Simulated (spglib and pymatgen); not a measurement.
Simulated powder pattern, Cu Kα1, λ = 1.54056 Å (kinematic, ideal powder, no thermal factors, no anomalous dispersion; the 14 strongest lines at most, above 1 %, up to 2θ = 90°):

```tsv
2θ (°)	I/Imax (%)
22.21	53
33.61	21
35.45	99
35.48	100
42.20	16
42.25	16
42.27	16
42.28	16
51.00	50
51.06	51
56.24	15
56.33	31
56.36	16
58.81	15
```

Problem. Pick the candidate that matches the pattern.
A. Co2(GeS)3, R-3, hexagonal axes (No. 148), a = b = 11.3013 Å, c = 13.8712 Å, α = β = 90.00°, γ = 120.00°
B. Ba3GeS5, Pnma (No. 62), a = 12.1540 Å, b = 9.6307 Å, c = 8.7099 Å, α = β = γ = 90.00°
C. Tl2Ge2S5, C2/c (No. 15), a = 15.1991 Å, b = 15.1881 Å, c = 8.8762 Å, α = γ = 90.00°, β = 106.62°
D. CoRuS4, P2₁/c (No. 14), a = 5.5685 Å, b = 5.6023 Å, c = 5.6140 Å, α = γ = 90.00°, β = 90.52°

Solution. A, Co2(GeS)3, R-3, hexagonal axes (No. 148), a = b = 11.3013 Å, c = 13.8712 Å, α = β = 90.00°, γ = 120.00°

Other candidates: Tl2Ge2S5, DFT-relaxed, Materials Project mp-12307; CoRuS4, DFT-relaxed, Materials Project mp-1226040; Ba3GeS5, DFT-relaxed, Materials Project mp-1200759.

Coordinates from mp-2956 of the Materials Project (computed, not measured). Worked out with spglib and pymatgen to 0.01 Å.
